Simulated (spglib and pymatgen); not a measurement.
**Hg structure problem**

A powder of Hg is tetragonal.

Simulated powder pattern, Ag Kα, λ = 0.560885 Å (kinematic, ideal powder, no thermal factors, no anomalous dispersion; the 18 strongest lines at most, above 1 %, up to 2θ = 30°):

```tsv
2θ (°)	I/Imax (%)
6.92	7.8
9.97	71
11.93	100
12.15	20
14.12	25
15.74	7.7
18.53	45
18.67	15
19.31	7.7
21.20	11
21.77	19
22.41	7.9
23.18	8.0
23.37	7.6
24.00	12
25.57	13
27.50	7.0
29.08	8.7
```

Q: Index the lines and give the lattice centring and cell parameters.

A: Centring I, a = b = 6.454 Å, c = 6.689 Å, α = β = γ = 90.00°. Lines: 6.92° (101), 9.97° (200), 11.93° (112), 12.15° (211), 14.12° (220), 15.74° (301), 18.53° (312), 18.67° (321), 19.31° (004), 21.20° (411), 21.77° (204), 22.41° (420), 23.18° (323), 23.37° (332), 24.00° (224), 25.57° (431)+(501), 27.50° (521), 29.08° (433)+(503). The structure behind the pattern has space group I-42d (No. 122); the lines alone need not fix it.

The structure is the DFT-relaxed one (GGA, GGA+U or r2SCAN) of Materials Project entry mp-1096992. By spglib and pymatgen, symprec 0.01 Å.
